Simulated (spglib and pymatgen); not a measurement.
A powder of CoNiP is hexagonal.

Simulated powder pattern, Ag Kα, λ = 0.560885 Å (kinematic, ideal powder, no thermal factors, no anomalous dispersion; the 18 strongest lines at most, above 1 %, up to 2θ = 30°):

```json
[
 {"2θ (°)": "11.20", "I/Imax (%)": "5.8"},
 {"2θ (°)": "11.67", "I/Imax (%)": "2.1"},
 {"2θ (°)": "12.94", "I/Imax (%)": "1.3"},
 {"2θ (°)": "14.84", "I/Imax (%)": "100"},
 {"2θ (°)": "16.20", "I/Imax (%)": "47"},
 {"2θ (°)": "17.15", "I/Imax (%)": "36"},
 {"2θ (°)": "19.46", "I/Imax (%)": "25"},
 {"2θ (°)": "19.49", "I/Imax (%)": "21"},
 {"2θ (°)": "19.74", "I/Imax (%)": "13"},
 {"2θ (°)": "22.53", "I/Imax (%)": "1.6"},
 {"2θ (°)": "23.44", "I/Imax (%)": "6.9"},
 {"2θ (°)": "24.57", "I/Imax (%)": "4.5"},
 {"2θ (°)": "25.43", "I/Imax (%)": "9.9"},
 {"2θ (°)": "26.05", "I/Imax (%)": "1.8"},
 {"2θ (°)": "26.07", "I/Imax (%)": "18"},
 {"2θ (°)": "27.68", "I/Imax (%)": "16"},
 {"2θ (°)": "27.86", "I/Imax (%)": "4.6"},
 {"2θ (°)": "28.44", "I/Imax (%)": "3.0"}
]
```

**Question.** Index the lines and give the lattice centring and cell parameters.

**Answer.** Centring P, a = b = 5.747 Å, c = 3.314 Å, α = β = 90.00°, γ = 120.00°. Lines: 11.20° (1 1 -2 0), 11.67° (1 0 -1 1), 12.94° (2 0 -2 0), 14.84° (1 1 -2 1), 16.20° (2 0 -2 1), 17.15° (2 1 -3 0), 19.46° (3 0 -3 0), 19.49° (0002), 19.74° (2 1 -3 1), 22.53° (1 1 -2 2), 23.44° (3 1 -4 0), 24.57° (2 2 -4 1), 25.43° (3 1 -4 1), 26.05° (4 0 -4 0), 26.07° (2 1 -3 2), 27.68° (3 0 -3 2), 27.86° (4 0 -4 1), 28.44° (3 2 -5 0). The structure behind the pattern has space group P-62m (No. 189); the lines alone need not fix it.

The structure is the DFT-relaxed one (GGA, GGA+U or r2SCAN) of Materials Project entry mp-1226037. (spglib and pymatgen; tolerance 0.01 Å.)
